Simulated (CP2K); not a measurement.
Band structure of HfNi (P1, 4 atoms in the cell).

```
CELL_PARAMETERS angstrom
      5.17100     0.00000     0.00000
     -4.17971     3.04454     0.00000
      0.00000     0.00000     4.03489
ATOMIC_POSITIONS crystal
  Hf 0.85959 0.13978 0.74521
  Hf 0.14608 0.86198 0.24918
  Ni 0.57669 0.40886 0.75596
  Ni 0.41764 0.58938 0.24965
```

Computed with CP2K 2026.2 with PBEsol, GPW, DZVP-MOLOPT-SR-GTH basis, GTH-PBE potentials (GTH_POTENTIALS).

Settings: CUTOFF = 600 Ry; REL_CUTOFF = 40 Ry; SMEAR/METHOD = FERMI_DIRAC; ELECTRONIC_TEMPERATURE = 1160.45 K; KPOINTS/SCHEME = MONKHORST-PACK 6 6 5; GAMMA_CENTERED = T; XC_FUNCTIONAL = PBE:PBESOL; Hf/BASIS_SET = DZVP-MOLOPT-SR-GTH; Hf/POTENTIAL = GTH-PBE-q12; Ni/BASIS_SET = DZVP-MOLOPT-SR-GTH; Ni/POTENTIAL = GTH-PBE-q18; METHOD = GPW; EPS_DEFAULT = 1e-10; EXTRAPOLATION = USE_GUESS.

The starting cell comes from a database of computed structures (which also holds hypothetical and non-ambient phases and stackings), without a prior relaxation at this level. Its atoms were displaced at random from the sites of space group no. 63. Spin-orbit coupling is off. Spin polarisation is off. Values carry the incompleteness of an atom-centred basis. The potentials were made for another functional than the one used.

Levels in eV from the Fermi level, bands 27 to 32:
```
point     27     28     29     30    31    32
-----  -----  -----  -----  -----  ----  ----
Γ      -1.76  -1.61  -0.50   0.48  0.81  1.38
X      -1.68  -1.37  -1.17  -1.03  0.06  0.52
S      -1.50  -1.33  -1.29  -0.90  0.14  0.26
R      -1.36  -1.35  -0.45  -0.44  0.10  0.17
A      -1.43  -1.41  -0.74  -0.71  0.40  0.41
Z      -1.78  -1.77  -0.67  -0.64  0.54  0.63
Y      -1.83  -1.82  -0.68   0.43  0.50  1.54
X1     -1.68  -1.37  -1.17  -1.03  0.06  0.52
A1     -1.43  -1.41  -0.74  -0.71  0.40  0.41
T      -1.85  -1.82  -1.26  -1.23  1.03  1.06
```

Bands cross the Fermi level along this path, so the cell is metallic at this level.

Higher empty bands are left out: an atom-centred basis made for the valence describes them poorly.
